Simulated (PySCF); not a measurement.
Gas-phase reaction: InCl3.NH3 + HCl → InH2Cl + 3 Cl + NH2

Method: PySCF energies plus ideal-gas RRHO corrections (1 bar). † marks an energy on the PBE0/def2-TZVP geometry and frequencies; other levels use their own. CCSD(T) freezes the core. Open shells (unrestricted): Cl (multiplicity 2, electronic degeneracy 6), NH2 (multiplicity 2); the rest are closed-shell singlets. Spin-orbit splitting is ignored; it lowers the true energy and changes the entropy of Cl. B3LYP is the form with VWN-RPA correlation. In: scalar-relativistic def2 core potential, no spin-orbit coupling. Adducts (InCl3.NH3) have no counterpoise correction, and HF, PBE, BLYP, B3LYP and PBE0 lack dispersion. InCl3.NH3, InH2Cl: computed as isolated molecules; such fragments, hydroxides, amides, oligomers or adducts are transient or little studied in the gas. CCSD(T) isn't extrapolated to the basis-set limit. The harmonic model lacks anharmonicity and excited electronic states, which grow with temperature; levels with a mode under 35 cm⁻¹ are left out. Soft modes under 120 cm⁻¹ make the harmonic entropy rough for InCl3.NH3.

| level | ΔE electronic, kJ | ΔH°(298 K), kJ | ΔS°(298 K), J/K | ΔG°(1400 K), kJ |
|---|---|---|---|---|
| B3LYP/def2-TZVP† | 1136 | 1098 | 380 | 567 |
| BLYP/def2-TZVP† | 1120 | 1082 | 380 | 550 |
| CCSD(T)/def2-SVP† | 1143 | 1105 | 380 | 573 |
| HF/def2-TZVP† | 898 | 860 | 380 | 328 |
| PBE/def2-SVP | 1223 | 1186 | 380 | 655 |
| PBE0/def2-QZVP† | 1192 | 1154 | 380 | 623 |
| PBE0/def2-TZVP | 1191 | 1153 | 380 | 622 |
| LDA/def2-TZVP† | 1390 | 1352 | 380 | 820 |
ΔH° is lowest at HF/def2-TZVP† and highest at LDA/def2-TZVP†. No reference value is set beside these.
